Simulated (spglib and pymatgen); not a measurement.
**TlCr3Se5: a form to analyse**

```cif
data_Cr12Se20Tl4
_chemical_formula_sum 'Cr12 Tl4 Se20'
_space_group_name_H-M_alt 'C2/m'
_space_group_IT_number 12
_space_group_name_Hall '-C 2y'
_cell_length_a 20.37169
_cell_length_b 3.70914
_cell_length_c 12.73382
_cell_angle_alpha 90.000
_cell_angle_beta 122.396
_cell_angle_gamma 90.000
loop_
_atom_site_label
_atom_site_type_symbol
_atom_site_symmetry_multiplicity
_atom_site_Wyckoff_symbol
_atom_site_fract_x
_atom_site_fract_y
_atom_site_fract_z
_atom_site_occupancy
Cr1 Cr 2 b 0.00000 0.50000 0.00000 1
Cr2 Cr 2 d 0.00000 0.50000 0.50000 1
Cr3 Cr 4 i 0.16440 0.00000 0.38820 1
Cr4 Cr 4 i 0.01490 0.00000 0.77210 1
Tl1 Tl 4 i 0.26070 0.00000 0.17200 1
Se1 Se 4 i 0.07860 0.00000 0.15060 1
Se2 Se 4 i 0.40870 0.00000 0.08130 1
Se3 Se 4 i 0.07660 0.50000 0.39350 1
Se4 Se 4 i 0.25430 0.00000 0.61990 1
Se5 Se 4 i 0.08140 0.00000 0.65380 1
```

Which lines does a powder of this crystal give with neutron radiation (λ = 1.5401 Å)?

Simulated powder pattern, neutron, λ = 1.5401 Å (kinematic, ideal powder, no thermal factors, coherent scattering alone; the 30 strongest lines at most, above 1 %, up to 2θ = 90°):

```
2θ (°)  d (Å)  I/Imax (%)                  hkl
------  -----  ----------  -------------------
31.08   2.875          45             (-6 0 4)
31.16   2.867          37                (600)
31.24   2.860         100                (112)
32.73   2.733          73             (-5 1 2)
33.29   2.688          23                (004)
37.30   2.408          20                (312)
39.42   2.283          30             (-7 1 2)
44.77   2.022          17            (-10 0 4)
45.26   2.001          23                (512)
49.07   1.855          43                (020)
49.43   1.842          61             (-5 1 6)
54.54   1.681          20                (712)
57.39   1.604          37            (-11 1 2)
59.14   1.560          19            (-11 1 6)
59.23   1.558          29             (-6 2 4)
59.28   1.557          24                (620)
60.05   1.539          20       (116)+(-4 0 8)
60.59   1.527          17                (024)
64.99   1.433          21             (12 0 0)
68.59   1.367          17            (-10 2 4)
75.90   1.252          14            (-12 2 4)
79.52   1.204          15       (624)+(-8 2 8)
80.48   1.192          22                (132)
81.28   1.182          17             (-5 3 2)
84.04   1.150          15           (-13 1 10)
85.01   1.140          32            (-17 1 6)
85.53   1.134          30             (12 2 0)
85.96   1.130          15      (517)+(-17 1 7)
86.59   1.123          17          (716)+(408)
89.04   1.098          15  (13 1 2)+(-15 1 10)
```

Coordinates from mp-1190043 of the Materials Project (computed, not measured). Analysis: spglib and pymatgen, 0.01 Å.
